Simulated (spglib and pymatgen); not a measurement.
```yaml
crystal:
  lattice:
    - [-3.78465, 3.78465, 3.78465]
    - [3.78465, -3.78465, 3.78465]
    - [3.78465, 3.78465, -3.78465]
  atoms:
    - { symbol: Mn, position: [0.50000, 0.00000, 0.50000] }
    - { symbol: Mn, position: [0.50000, 0.50000, 0.00000] }
    - { symbol: Mn, position: [0.00000, 0.50000, 0.50000] }
    - { symbol: Mn, position: [0.00000, 0.00000, 0.50000] }
    - { symbol: Mn, position: [0.50000, 0.50000, 0.50000] }
    - { symbol: Mn, position: [0.00000, 0.50000, 0.00000] }
    - { symbol: Mn, position: [0.50000, 0.00000, 0.00000] }
    - { symbol: Pb, position: [0.00000, 0.00000, 0.00000] }
    - { symbol: O, position: [0.18158, 0.86878, 0.68720] }
    - { symbol: O, position: [0.81842, 0.13122, 0.31280] }
    - { symbol: O, position: [0.18158, 0.49438, 0.31280] }
    - { symbol: O, position: [0.81842, 0.50562, 0.68720] }
    - { symbol: O, position: [0.68720, 0.18158, 0.86878] }
    - { symbol: O, position: [0.31280, 0.81842, 0.13122] }
    - { symbol: O, position: [0.31280, 0.18158, 0.49438] }
    - { symbol: O, position: [0.68720, 0.81842, 0.50562] }
    - { symbol: O, position: [0.86878, 0.68720, 0.18158] }
    - { symbol: O, position: [0.13122, 0.31280, 0.81842] }
    - { symbol: O, position: [0.49438, 0.31280, 0.18158] }
    - { symbol: O, position: [0.50562, 0.68720, 0.81842] }
```

**Question.** Compute the reciprocal basis b1, b2, b3 (a_i·b_j = 2π δ_ij).

**Answer.** rows in 1/Å:
```
0.0000  0.8301  0.8301
0.8301  0.0000  0.8301
0.8301  0.8301  0.0000
```

Zone volume 1.144 Å⁻³.

**Question.** Reduce the Γ-centred 6×6×6 Monkhorst–Pack mesh by symmetry and time reversal: how many points are left?

**Answer.** 18 of 216.

**Question.** Give a standard band path and its points in this reciprocal basis.

**Answer.** Several could match; the one computed here: the path of Hinuma et al. (seekpath, lattice type cI1): Γ–H, H–N, N–Γ, Γ–P, P–H, P–N.

```tsv
point	k1	k2	k3
Γ	0.0000	0.0000	0.0000
H	0.5000	-0.5000	0.5000
N	0.0000	0.0000	0.5000
P	0.2500	0.2500	0.2500
```

Coordinates from mp-1105431 of the Materials Project (computed, not measured). Worked out with spglib and pymatgen to 0.01 Å.
